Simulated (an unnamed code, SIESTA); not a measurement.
## Code comparison for CsMg6B (P1, 8 atoms in the cell)

Self-consistent single point.

```
CELL_PARAMETERS angstrom
      3.48804     0.00000     0.00000
      0.00000     4.74721     7.04311
      0.00000    -4.74721     7.04311
ATOMIC_POSITIONS crystal
  Cs 0.50919 0.83021 0.83697
  Mg 0.47386 0.29355 0.82971
  Mg 0.49455 0.84935 0.28669
  Mg 0.97042 0.25816 0.54696
  Mg 0.03225 0.52372 0.25271
  Mg 0.00500 0.57599 0.57891
  Mg 0.98326 0.17669 0.20742
  B  0.53146 0.49234 0.46064
```

Shared settings, as the unnamed code writes them: kpoints.mp_grid.grid = 5 2 2; magnetization.spin_orbit = true; scf.occupations.method = gaussian; scf.occupations.width = 0.1 eV. Potentials and cutoffs stand in the table.

| code | model | pressure (GPa) | largest force (eV/Å) | cutoff |
|---|---|---|---|---|
| SIESTA | GGA PBEsol with spin-orbit coupling, numerical atomic orbitals DZP, PseudoDojo PBEsol fully relativistic norm-conserving potentials (rewritten from UPF to PSML) | – | 1.336 | grid 400 Ry |
| unnamed code | PBEsol with spin-orbit coupling, PAW files made with PBE | -0.58 | 1.014 | 420 eV |

Size of the force on each atom (eV/Å): Sizes of forces hide their directions.

```json
[
 {"code": "SIESTA", "Cs1": "0.179", "Mg2": "0.581", "Mg3": "0.636", "Mg4": "0.916", "Mg5": "0.811", "Mg6": "1.336", "Mg7": "0.310", "B8": "1.022"},
 {"code": "unnamed code", "Cs1": "0.123", "Mg2": "0.352", "Mg3": "0.442", "Mg4": "0.531", "Mg5": "0.439", "Mg6": "1.014", "Mg7": "0.178", "B8": "0.982"}
]
```

A dash marks a value that a program does not give, or that is left out as unsure.

The spread over the programs that give each value: largest force within 0.322 eV/Å.

SIESTA uses small atom-centred bases, whose incompleteness enters pressures, forces and empty levels differently from a plane-wave cutoff.

The shared mesh is coarse (it stands for a supercell whose shortest vector is 17 Å), so the values are not converged in it.

The starting cell comes from a database of computed structures (which also holds hypothetical and non-ambient phases and stackings), without a prior relaxation at this level. Its atoms were displaced at random from the sites of space group no. 38.

Keys are those of the unnamed code.
